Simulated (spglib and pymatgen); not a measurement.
Space group P2₁/c (No. 14); a = 4.859 Å, b = 13.806 Å, c = 7.345 Å, α = 90.00°, β = 128.26°, γ = 90.00°

```csv
atom,site,symmetry,x,y,z
Zn,4e,1,0.3210,0.7689,0.1272
H,4e,1,0.2121,0.1183,0.0367
H,4e,1,0.0374,0.3680,0.2713
Se,4e,1,0.1082,0.1071,0.3794
O,4e,1,0.7541,0.1808,0.1648
O,4e,1,0.1926,0.3267,0.1136
O,4e,1,0.4371,0.1368,0.3686
O,4e,1,0.0155,0.8826,0.1206
```

Q: List all atoms of the conventional cell.

A: 32 atoms, in fractional coordinates:

```csv
atom,x,y,z
Zn,0.3210,0.7311,0.6272
Zn,0.3210,0.7689,0.1272
Zn,0.6790,0.2311,0.8728
Zn,0.6790,0.2689,0.3728
H,0.2121,0.1183,0.0367
H,0.2121,0.3817,0.5367
H,0.7879,0.6183,0.4633
H,0.7879,0.8817,0.9633
H,0.0374,0.1320,0.7713
H,0.0374,0.3680,0.2713
H,0.9626,0.6320,0.7287
H,0.9626,0.8680,0.2287
Se,0.1082,0.1071,0.3794
Se,0.1082,0.3929,0.8794
Se,0.8918,0.6071,0.1206
Se,0.8918,0.8929,0.6206
O,0.2459,0.6808,0.3352
O,0.2459,0.8192,0.8352
O,0.7541,0.1808,0.1648
O,0.7541,0.3192,0.6648
O,0.1926,0.1733,0.6136
O,0.1926,0.3267,0.1136
O,0.8074,0.6733,0.8864
O,0.8074,0.8267,0.3864
O,0.4371,0.1368,0.3686
O,0.4371,0.3632,0.8686
O,0.5629,0.6368,0.1314
O,0.5629,0.8632,0.6314
O,0.0155,0.6174,0.6206
O,0.0155,0.8826,0.1206
O,0.9845,0.1174,0.8794
O,0.9845,0.3826,0.3794
```

Structure: Materials Project mp-24591, relaxed with DFT. (spglib and pymatgen; tolerance 0.01 Å.)
